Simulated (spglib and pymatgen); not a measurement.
An unreduced description of a crystal follows.

```yaml
crystal:
  lattice:
    - [-5.17542, -2.41842, 1.22517]
    - [0.80039, -1.47973, -6.63517]
    - [3.75157, -0.52074, -2.65865]
  atoms:
    - { symbol: Ca, position: [0.30859, 0.64303, 0.93172] }
    - { symbol: Pb, position: [0.30859, 0.14303, 0.93172] }
```

Problem. What is the symmetry of this crystal? Give space group, standard cell and sites.

Solution. Tetragonal, point group 4/mmm, Pearson symbol tP2; the primitive cell holds 2 atoms. Sites, in one of the equivalent choices of origin:

Space group P4/mmm (No. 123); a = b = 3.567 Å, c = 4.628 Å, α = β = γ = 90.00°

```json
[
 {"atom": "Ca", "site": "1a", "symmetry": "4/mmm", "x": "0.0000", "y": "0.0000", "z": "0.0000"},
 {"atom": "Pb", "site": "1d", "symmetry": "4/mmm", "x": "0.5000", "y": "0.5000", "z": "0.5000"}
]
```

Coordinates from mp-20034 of the Materials Project (computed, not measured). By spglib and pymatgen, symprec 0.01 Å.
